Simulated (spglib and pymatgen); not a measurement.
Space group Cmcm (No. 63); a = 4.337 Å, b = 10.433 Å, c = 7.294 Å, α = 90.00°, β = 90.00°, γ = 90.00°

```json
[
 {"atom": "Tb", "site": "4c", "symmetry": "m2m", "x": "0.0000", "y": "0.4314", "z": "0.2500"},
 {"atom": "In", "site": "8f", "symmetry": "m..", "x": "0.0000", "y": "0.1442", "z": "0.0499"},
 {"atom": "Ni", "site": "4c", "symmetry": "m2m", "x": "0.0000", "y": "0.7121", "z": "0.2500"}
]
```

**Question.** Expand the sites to the full conventional cell.

**Answer.** 16 atoms, in fractional coordinates:

```json
[
 {"atom": "Tb", "x": "0.0000", "y": "0.4314", "z": "0.2500"},
 {"atom": "Tb", "x": "0.0000", "y": "0.5686", "z": "0.7500"},
 {"atom": "Tb", "x": "0.5000", "y": "0.0686", "z": "0.7500"},
 {"atom": "Tb", "x": "0.5000", "y": "0.9314", "z": "0.2500"},
 {"atom": "In", "x": "0.0000", "y": "0.1442", "z": "0.0499"},
 {"atom": "In", "x": "0.0000", "y": "0.1442", "z": "0.4501"},
 {"atom": "In", "x": "0.0000", "y": "0.8558", "z": "0.5499"},
 {"atom": "In", "x": "0.0000", "y": "0.8558", "z": "0.9501"},
 {"atom": "In", "x": "0.5000", "y": "0.3558", "z": "0.5499"},
 {"atom": "In", "x": "0.5000", "y": "0.3558", "z": "0.9501"},
 {"atom": "In", "x": "0.5000", "y": "0.6442", "z": "0.0499"},
 {"atom": "In", "x": "0.5000", "y": "0.6442", "z": "0.4501"},
 {"atom": "Ni", "x": "0.0000", "y": "0.2879", "z": "0.7500"},
 {"atom": "Ni", "x": "0.0000", "y": "0.7121", "z": "0.2500"},
 {"atom": "Ni", "x": "0.5000", "y": "0.2121", "z": "0.2500"},
 {"atom": "Ni", "x": "0.5000", "y": "0.7879", "z": "0.7500"}
]
```

Structure: Materials Project mp-672325, relaxed with DFT. (spglib and pymatgen; tolerance 0.01 Å.)
